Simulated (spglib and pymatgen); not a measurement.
Total pair distribution g(r) of the ideal crystal, all pairs weighted alike, broadened by a Gaussian of σ = 0.08 Å:

| r (Å) | g(r) |
|---|---|
| 1.7 | 0.00 |
| 1.8 | 0.01 |
| 1.9 | 0.30 |
| 2.0 | 2.64 |
| 2.1 | 4.95 |
| 2.2 | 1.98 |
| 2.3 | 0.17 |
| 2.4 | 0.00 |
| 2.5 | 0.00 |
| 2.6 | 0.00 |
| 2.7 | 0.03 |
| 2.8 | 0.67 |
| 2.9 | 3.73 |
| 3.0 | 4.43 |
| 3.1 | 1.12 |
| 3.2 | 0.06 |
| 3.3 | 0.00 |
| 3.4 | 0.04 |
| 3.5 | 0.62 |
| 3.6 | 2.08 |
| 3.7 | 1.49 |
| 3.8 | 0.22 |
| 3.9 | 0.01 |
| 4.0 | 0.08 |
| 4.1 | 0.66 |
| 4.2 | 1.22 |
| 4.3 | 0.50 |
| 4.4 | 0.05 |
| 4.5 | 0.28 |
| 4.6 | 2.25 |
| 4.7 | 3.90 |
| 4.8 | 1.46 |
| 4.9 | 0.17 |
| 5.0 | 0.83 |
| 5.1 | 3.03 |
| 5.2 | 2.36 |
| 5.3 | 0.39 |
| 5.4 | 0.01 |
| 5.5 | 0.00 |
| 5.6 | 0.00 |
| 5.7 | 0.02 |
| 5.8 | 0.35 |
| 5.9 | 1.16 |
| 6.0 | 0.84 |

Task: Pick the candidate that matches the pair distribution.
A) Li2TiO3, Immm (No. 71), a = 2.9474 Å, b = 3.9873 Å, c = 9.0733 Å, α = β = γ = 90.00°
B) V2OF5, P1 (No. 1), a = 5.0678 Å, b = 5.1016 Å, c = 5.2847 Å, α = 91.02°, β = 118.15°, γ = 119.01°
C) Li3ClO, Pm-3m (No. 221), a = b = c = 3.9083 Å, α = β = γ = 90.00°
D) LiV3O4, I4/mmm (No. 139), a = b = 4.1848 Å, c = 8.4229 Å, α = β = γ = 90.00°

Result: D, LiV3O4, I4/mmm (No. 139), a = b = 4.1848 Å, c = 8.4229 Å, α = β = γ = 90.00°

Other candidates: V2OF5, DFT-relaxed, Materials Project mp-764744; Li2TiO3, DFT-relaxed, Materials Project mp-1222656; Li3ClO, DFT-relaxed, Materials Project mp-985585.

Structure: Materials Project mp-1222538, relaxed with DFT. (spglib and pymatgen; tolerance 0.01 Å.)
